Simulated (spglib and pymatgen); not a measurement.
Film: TlSn2Br5, I4/mcm (No. 140), a = b = 8.4115 Å, c = 14.6652 Å, α = β = γ = 90.00°.

Substrate: AlN, P6₃mc (No. 186), a = b = 3.1286 Å, c = 5.0170 Å, α = β = 90.00°, γ = 120.00°; face (001).

Question: Find a small coincidence cell for low-index faces of TlSn2Br5 on AlN (001), and its misfit.

Answer: One answer among several that fit: lattice matching after Zur and McGill, cells up to 250 Å², about 3 % in length and 1 % in angle, strain as put on the film; geometry alone, chemistry at the interface ignored.

| film face | film meshes | substrate meshes | area (Å²) | side 1 (Å) | side 2 (Å) | angle (°) | strain 1 (%) | strain 2 (%) |
|---|---|---|---|---|---|---|---|---|
| (001) | none | – | – | – | – | – | – | – |
| (100) | 1 | 14 | 118.7 | 8.28 | 14.34 | 90.0 | -1.6 | -2.2 |
| (110) | none | – | – | – | – | – | – | – |
| (101) | none | – | – | – | – | – | – | – |

AlN: Coordinates from mp-661 of the Materials Project (computed, not measured).

Structure: Materials Project mp-568244, relaxed with DFT. Worked out with spglib and pymatgen to 0.01 Å.
